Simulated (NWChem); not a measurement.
Molecule: C4H6OS; SMILES C=C1COCS1

```xyz
12

C     -0.2808    -2.2449     0.0644
C     -0.1928    -0.9139    -0.0196
C     -1.3630     0.0391    -0.1667
O     -0.9646     1.2973     0.3063
C      0.3009     1.5774    -0.1721
S      1.2935     0.0286     0.0094
H      0.6019    -2.8834     0.1333
H     -1.2594    -2.7315     0.0635
H     -2.2355    -0.2888     0.4155
H     -1.6533     0.0939    -1.2368
H      0.2932     1.8628    -1.2418
H      0.7522     2.3819     0.4248
```
Atoms are numbered in this order, from 1.

Computed with NWChem. The geometry was optimised at PBE0/def2-SVP. Level: PBE0/def2-SVP with SMD (1 M gas to 1 M solution), gas-phase geometry.

For solvent toluene:

solvation free energy (kcal/mol): -4.7
cavity-dispersion-structure term (kcal/mol): -2.1
dipole in solution (D): 1.43

### Question
Estimate the same quantities for solvent water.

### Answer
The solvation free energy (kcal/mol) is -2.8, the cavity-dispersion-structure term (kcal/mol) is 3.2 and the dipole in solution (D) is 1.66.
